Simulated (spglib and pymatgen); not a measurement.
## MnAl₁₂Fe in Amm2

```cif
data_Al24Fe2Mn2
_chemical_formula_sum 'Mn2 Al24 Fe2'
_space_group_name_H-M_alt 'Amm2'
_space_group_IT_number 38
_space_group_name_Hall 'A 2 -2'
_cell_length_a 8.70651
_cell_length_b 7.42359
_cell_length_c 6.39009
_cell_angle_alpha 90.000
_cell_angle_beta 90.000
_cell_angle_gamma 90.000
loop_
_atom_site_label
_atom_site_type_symbol
_atom_site_symmetry_multiplicity
_atom_site_Wyckoff_symbol
_atom_site_fract_x
_atom_site_fract_y
_atom_site_fract_z
_atom_site_occupancy
Mn1 Mn 2 b 0.50000 0.50000 0.03746 1
Al1 Al 4 d 0.00000 0.31676 0.28895 1
Al2 Al 4 e 0.50000 0.18301 0.20995 1
Al3 Al 8 f 0.24909 0.32483 0.00089 1
Al4 Al 4 c 0.15078 0.00000 0.14575 1
Al5 Al 4 c 0.34959 0.00000 0.85459 1
Fe1 Fe 2 a 0.00000 0.00000 0.46052 1
```

Question: How many optical modes are there at Γ, of which symmetry, and which show in IR and Raman spectra?

Answer: Point group mm2, 14 atoms in the primitive cell, 42 modes. Γ = 13A1 + 7A2 + 11B1 + 11B2. Acoustic: A1 + B1 + B2. IR active: 12A1 + 10B1 + 10B2. Raman active: 12A1 + 7A2 + 10B1 + 10B2. Silent: none. (Labels as in phonopy's character tables, standard setting.)

Structure: Materials Project mp-1221672, relaxed with DFT. Worked out with spglib and pymatgen to 0.01 Å.
